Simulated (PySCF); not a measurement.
Gas-phase reaction: InH3 + CH3C(CH3)2CH3 + HNC ⇌ In(CH3)2NH2 + 2 C2H4

Energies from PySCF, thermal terms from the rigid-rotor harmonic-oscillator model, ideal gas at 1 bar. † marks an energy on the PBE0/def2-TZVP geometry and frequencies. CCSD(T) freezes the core. All species are closed-shell singlets. In: scalar-relativistic def2 core potential, no spin-orbit coupling. Methyl groups turn as free rotors in In(CH3)2NH2. InH3, In(CH3)2NH2: computed as isolated molecules; such fragments, hydroxides, amides, oligomers or adducts are transient or little studied in the gas. CCSD(T) isn't extrapolated to the basis-set limit. The harmonic model lacks anharmonicity and excited electronic states, which grow with temperature; levels with a mode under 35 cm⁻¹ are left out. Internal rotation in CH3C(CH3)2CH3 is treated as a harmonic vibration of one conformer, which makes the entropy rough. Soft modes under 120 cm⁻¹ make the harmonic entropy rough for In(CH3)2NH2.

ΔH° and ΔS° at 298 K: BLYP/def2-TZVP† -93 kJ, 76 J/K; CCSD(T)/def2-SVP† 8 kJ, 76 J/K; HF/def2-TZVP† -22 kJ, 76 J/K.

Question: With the heat capacities included, give log10 K (1 bar) at 600, 800, 1000, 1600, 2500 K from BLYP/def2-TZVP†, CCSD(T)/def2-SVP†, HF/def2-TZVP†.

Answer: 
| T (K) | BLYP/def2-TZVP† | CCSD(T)/def2-SVP† | HF/def2-TZVP† |
|---|---|---|---|
| 600 | 12.1 | 3.2 | 5.8 |
| 800 | 9.9 | 3.3 | 5.3 |
| 1000 | 8.6 | 3.3 | 4.9 |
| 1600 | 6.6 | 3.2 | 4.2 |
| 2500 | 5.1 | 3.0 | 3.6 |
